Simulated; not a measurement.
**Cost against accuracy: vacuum between outermost atoms (Å) for a (001) slab of ScBr3 (parent structure as set up here; 4 atoms in the cell)**

```
ScBr3
1.0
    5.09899     0.00000     0.00000
    0.00000     5.09899     0.00000
    0.00000     0.00000    12.54950
Sc Br
1 3
Direct
  0.99959   0.00891   0.60364
  0.49286   0.99349   0.59771
  0.00039   0.99658   0.39747
  0.00715   0.50102   0.60434
```

Method of the run: LDA (PW92), default PAW files made with PBE (plane waves).

Base settings: basis.ecutwfc = 420 eV; kpoints.mp_grid.grid = 4 4 1; hamiltonian.xc = lda; hamiltonian.pseudopotentials = {kind: paw} (the program's default PAW files); scf.occupations.method = methfessel_paxton; scf.occupations.width = 0.1 eV; efield.axis = 3; efield.dipole_correction = true.

Misses are taken against the tightest run, 28.0, which need not be fully converged itself. The energy is the free energy per atom.

The count of work is k-points × plane waves × bands × iterations; it is no time, and leaves out set-up, grids and terms that scale otherwise. 

The starting cell was generated: these elements placed on a structure prototype, without a prior relaxation; it need not be a known phase or ordering of this composition. The slab is cut from that crystal, and its faces are unrelaxed. Its atoms were displaced at random. Spin polarisation is off, though cut faces can carry moments; a gap of a slab can lie between surface states. In the base run, forces exceed 1 eV/Å.

| vacuum between outermost atoms (Å) | energy less reference (meV/atom) | largest difference in the force on any atom (eV/Å) | count of work / reference |
|---|---|---|---|
| 6.0 | 5.40 | 0.077 | 0.32 |
| 8.0 | 0.36 | 0.006 | 0.35 |
| 10.0 | 0.06 | 0.001 | 0.46 |
| 12.0 | 0.03 | 0.002 | 0.54 |
| 15.0 | 0.03 | 0.002 | 0.65 |
| 18.0 | 0.02 | 0.001 | 0.76 |
| 22.0 | 0.01 | 0.001 | 0.90 |
| 28.0 | 0.00 | 0.000 | 1.0 |

Coarsest setting among those run that, with all tighter ones, holds the energy within 2 meV/atom of the reference: 8.0, off by 0.36 meV/atom; it needs 0.35 of the reference's count of work.

The step from 6.0 to 18.0: it takes the miss in the energy from 5.4 to 0.02 meV/atom, for 2.4 times the count of work.

Left out of this page: 3 runs of the series unsound by tests on forces, stress, charge or solver warnings.

Keys are those of the program.
